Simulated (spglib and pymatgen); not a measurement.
Space group R-3m, hexagonal axes (No. 166); a = 5.1468 Å, b = 5.1468 Å, c = 14.0101 Å, α = 90.00°, β = 90.00°, γ = 120.00°

```csv
atom,site,symmetry,x,y,z
K,3b,-3m,0.0000,0.0000,0.5000
P,3a,-3m,0.0000,0.0000,0.0000
F,18h,.m,0.2962,0.1481,0.0668
```

In the conventional cell, repeated periodically, the P atom at (0.0000, 0.0000, 0.0000) of the first cell is removed; no atom relaxes.

Task: What space group results, and how do the sites split?

Result: Trigonal, point group -3m (order 12, from 12), Pearson symbol hP23. Geometry alone; nothing is said of energy. Sites in one of the equivalent settings:

Space group P-3m1 (No. 164); a = b = 5.147 Å, c = 14.010 Å, α = β = 90.00°, γ = 120.00°

| atom | site | symmetry | x | y | z |
|---|---|---|---|---|---|
| K | 2d | 3m. | 0.3333 | 0.6667 | 0.1667 |
| F | 6i | .m. | 0.3705 | 0.1852 | 0.2666 |
| F | 6i | .m. | 0.2962 | 0.1481 | 0.0668 |
| P | 2d | 3m. | 0.6667 | 0.3333 | 0.3333 |
| K | 1b | -3m. | 0.0000 | 0.0000 | 0.5000 |
| F | 6i | .m. | 0.5186 | 0.0372 | 0.4001 |

The structure is the DFT-relaxed one (GGA, GGA+U or r2SCAN) of Materials Project entry mp-675569. Worked out with spglib and pymatgen to 0.01 Å.
